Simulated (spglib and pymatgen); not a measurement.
An unreduced description of a crystal follows.

```
DyI3
1.0
   10.79523    -0.51232    -2.16428
   -7.31260    -2.88235    -7.72668
   -0.08652     3.76663    -1.32321
Dy I
2 6
Cartesian
 -3.18008  -0.64006  -7.82375
  8.93512  -0.94335  -3.45386
 -0.17742   0.97998  -3.40852
 -4.86284  -2.05109  -5.70489
  2.04212  -1.18361  -9.71251
  6.70281   0.65345  -4.78791
  3.71284  -0.39983  -1.56519
 -0.94784  -2.23689  -6.48979
```

**Question.** Find the space group, the conventional cell and the occupied Wyckoff positions.

**Answer.** Hexagonal, point group 6/mmm, Pearson symbol hP8; the primitive cell holds 8 atoms. Sites, in one of the equivalent choices of origin:

Space group P6₃/mmc (No. 194); a = 11.0220 Å, b = 11.0220 Å, c = 3.9932 Å, α = 90.00°, β = 90.00°, γ = 120.00°

```json
[
 {"atom": "Dy", "site": "2d", "symmetry": "-6m2", "x": "0.6667", "y": "0.3333", "z": "0.2500"},
 {"atom": "I", "site": "6h", "symmetry": "mm2", "x": "0.2124", "y": "0.4249", "z": "0.2500"}
]
```

Structure: Materials Project mp-865005, relaxed with DFT. Worked out with spglib and pymatgen to 0.01 Å.
